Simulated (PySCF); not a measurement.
Gas-phase reaction: 2 TiCl₄ + O₂ + 2 H₂O ⇌ 2 TiCl₂(OH)₂ + 4 Cl

Method: PySCF energies plus ideal-gas RRHO corrections (1 bar). † marks an energy on the PBE0/def2-TZVP geometry and frequencies; other levels use their own. 6-31G* has spherical d functions here. Open shells (unrestricted): O₂ (multiplicity 3), Cl (multiplicity 2, electronic degeneracy 6); the rest are closed-shell singlets. Spin-orbit splitting is ignored; it lowers the true energy and changes the entropy of Cl. B3LYP is the form with VWN-RPA correlation. TiCl₂(OH)₂: computed as isolated molecules; such fragments, hydroxides, amides, oligomers or adducts are transient or little studied in the gas. The harmonic model lacks anharmonicity and excited electronic states, which grow with temperature; levels with a mode under 35 cm⁻¹ are left out. Soft modes under 120 cm⁻¹ make the harmonic entropy rough for TiCl₄, TiCl₂(OH)₂.

ΔH° and ΔS° at 298 K: B3LYP/6-31G* 328 kJ, 142 J/K; M06-2X/def2-TZVP† 412 kJ, 148 J/K; PBE0/def2-QZVP† 461 kJ, 148 J/K; PBE0/def2-SVP† 420 kJ, 148 J/K; PBE0/def2-TZVP 455 kJ, 148 J/K; ωB97M-V/def2-TZVP† 426 kJ, 148 J/K.

With the heat capacities included, give log10 K (1 bar) at 500, 800, 1000, 1800, 2500 K from B3LYP/6-31G*, M06-2X/def2-TZVP†, PBE0/def2-QZVP†, PBE0/def2-SVP†, PBE0/def2-TZVP, ωB97M-V/def2-TZVP†.


```
T (K)  B3LYP/6-31G*  M06-2X/def2-TZVP†  PBE0/def2-QZVP†  PBE0/def2-SVP†  PBE0/def2-TZVP  ωB97M-V/def2-TZVP†
-----  ------------  -----------------  ---------------  --------------  --------------  ------------------
500           -26.7              -35.1            -40.2           -36.0           -39.6               -36.6
800           -13.4              -18.5            -21.7           -19.0           -21.3               -19.4
1000           -8.8              -12.8            -15.4           -13.3           -15.1               -13.6
1800           -0.4               -2.4             -3.9            -2.7            -3.7                -2.9
2500            2.8                1.4              0.4             1.2             0.5                 1.1
```
